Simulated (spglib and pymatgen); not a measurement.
Simulated powder pattern, Cu Kα, λ = 1.54184 Å (kinematic, ideal powder, no thermal factors, no anomalous dispersion; the 14 strongest lines at most, above 1 %, up to 2θ = 90°):

```csv
2θ (°),I/Imax (%)
10.90,42
12.27,86
19.77,72
24.69,52
29.68,79
29.74,100
29.93,82
31.31,54
31.94,38
33.12,29
43.18,34
47.28,35
49.25,27
50.25,35
```

**Question.** Which structure gives this pattern?
A. Ca2LaTaO6, Pc (No. 7), a = 5.6650 Å, b = 5.9136 Å, c = 9.9272 Å, α = γ = 90.00°, β = 124.61°
B. Ca4LaB3O10, Cm (No. 8), a = 8.2108 Å, b = 16.2299 Å, c = 3.6555 Å, α = γ = 90.00°, β = 101.41°
C. Ca4GdB3O10, Cm (No. 8), a = 8.1507 Å, b = 16.1775 Å, c = 3.5831 Å, α = γ = 90.00°, β = 101.26°
D. LaFe3(BO3)4, R32, hexagonal axes (No. 155), a = b = 9.7167 Å, c = 7.7717 Å, α = β = 90.00°, γ = 120.00°

**Answer.** B, Ca4LaB3O10, Cm (No. 8), a = 8.2108 Å, b = 16.2299 Å, c = 3.6555 Å, α = γ = 90.00°, β = 101.41°

Other candidates: Ca4GdB3O10, DFT-relaxed, Materials Project mp-6943; Ca2LaTaO6, DFT-relaxed, Materials Project mp-1227477; LaFe3(BO3)4, DFT-relaxed, Materials Project mp-22252.

Structure: Materials Project mp-6076, relaxed with DFT. Analysis: spglib and pymatgen, 0.01 Å.
